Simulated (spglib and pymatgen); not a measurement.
## NaVF₃: one structure

```
NaVF3
1.0
    5.67689     0.00000     0.00000
    0.00000     7.79968     0.00000
    0.00000     0.00000     5.42094
Na V F
4 4 12
Direct
  0.06235   0.25000   0.48127
  0.93765   0.75000   0.51873
  0.43765   0.75000   0.98127
  0.56235   0.25000   0.01873
  0.50000   0.00000   0.50000
  0.00000   0.00000   0.00000
  0.00000   0.50000   0.00000
  0.50000   0.50000   0.50000
  0.44613   0.25000   0.62123
  0.55387   0.75000   0.37877
  0.05387   0.75000   0.12123
  0.94613   0.25000   0.87877
  0.30496   0.06342   0.19011
  0.69504   0.93658   0.80989
  0.19504   0.93658   0.69011
  0.80496   0.06342   0.30989
  0.80496   0.43658   0.30989
  0.19504   0.56342   0.69011
  0.69504   0.56342   0.80989
  0.30496   0.43658   0.19011
```

Question: Compute the reciprocal basis b1, b2, b3 (a_i·b_j = 2π δ_ij).

Answer: rows in 1/Å:
```
1.1068  0.0000  0.0000
0.0000  0.8056  0.0000
0.0000  0.0000  1.1591
```

Zone volume 1.033 Å⁻³.

Question: Reduce the Γ-centred 6×6×6 Monkhorst–Pack mesh by symmetry and time reversal: how many points are left?

Answer: 64 of 216.

The structure is the DFT-relaxed one (GGA, GGA+U or r2SCAN) of Materials Project entry mp-1120756. By spglib and pymatgen, symprec 0.01 Å.
